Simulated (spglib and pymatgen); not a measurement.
Simulated powder pattern, Cu Kα1, λ = 1.54056 Å (kinematic, ideal powder, no thermal factors, no anomalous dispersion; the 14 strongest lines at most, above 1 %, up to 2θ = 90°):

| 2θ (°) | I/Imax (%) |
|---|---|
| 27.53 | 28 |
| 31.38 | 100 |
| 32.30 | 43 |
| 33.11 | 27 |
| 39.42 | 52 |
| 40.09 | 16 |
| 41.74 | 26 |
| 44.82 | 21 |
| 54.28 | 13 |
| 56.32 | 18 |
| 56.84 | 12 |
| 62.91 | 15 |
| 63.94 | 14 |
| 81.45 | 14 |

### Question
Which structure gives this pattern?
A. DyGa3, P6₃/mmc (No. 194), a = b = 6.2534 Å, c = 4.4805 Å, α = β = 90.00°, γ = 120.00°
B. DyGa6, P4/nbm, origin choice 1 (No. 125), a = b = 5.9137 Å, c = 7.4944 Å, α = β = γ = 90.00°
C. DyGa, Cmcm (No. 63), a = 4.3242 Å, b = 10.8147 Å, c = 4.0409 Å, α = β = γ = 90.00°
D. DyGa2, P6/mmm (No. 191), a = b = 4.1657 Å, c = 4.1156 Å, α = β = 90.00°, γ = 120.00°

### Answer
C, DyGa, Cmcm (No. 63), a = 4.3242 Å, b = 10.8147 Å, c = 4.0409 Å, α = β = γ = 90.00°

Other candidates: DyGa3, DFT-relaxed, Materials Project mp-865103; DyGa2, DFT-relaxed, Materials Project mp-20064; DyGa6, DFT-relaxed, Materials Project mp-1104534.

Structure: Materials Project mp-30604, relaxed with DFT. Worked out with spglib and pymatgen to 0.01 Å.
